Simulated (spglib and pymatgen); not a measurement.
This cell was written in a non-standard basis with a shifted origin.

```
CELL_PARAMETERS angstrom
     -0.55139     8.06685    -4.65948
     -4.30388    -0.10983     4.47637
      3.60397    -0.95794     3.44159
ATOMIC_POSITIONS crystal
  Ag 0.43067 0.79039 0.93270
  Ag 0.93067 0.79039 0.02822
  Ag 0.73439 0.07617 0.73642
  Ag 0.23439 0.07617 0.83194
  P  0.41678 0.34485 0.37257
  P  0.63290 0.65655 0.41235
  P  0.13290 0.65655 0.95303
  P  0.53216 0.21001 0.81161
  P  0.91678 0.34485 0.56057
  P  0.24828 0.52171 0.39207
  P  0.03216 0.21001 0.35229
  P  0.74828 0.52171 0.20407
```

### Question
What is the symmetry of this crystal? Give space group, standard cell and sites.

### Answer
Monoclinic, point group 2/m, Pearson symbol mP12; the primitive cell holds 12 atoms. Sites, in one of the equivalent choices of origin:

Space group P2₁/c (No. 14); a = 6.211 Å, b = 5.075 Å, c = 7.832 Å, α = γ = 90.00°, β = 113.47°

| atom | site | symmetry | x | y | z |
|---|---|---|---|---|---|
| Ag | 4e | 1 | 0.8571 | 0.0478 | 0.0981 |
| P | 4e | 1 | 0.4116 | 0.5940 | 0.0843 |
| P | 4e | 1 | 0.2767 | 0.2703 | 0.1996 |

Coordinates from mp-8200 of the Materials Project (computed, not measured). (spglib and pymatgen; tolerance 0.01 Å.)
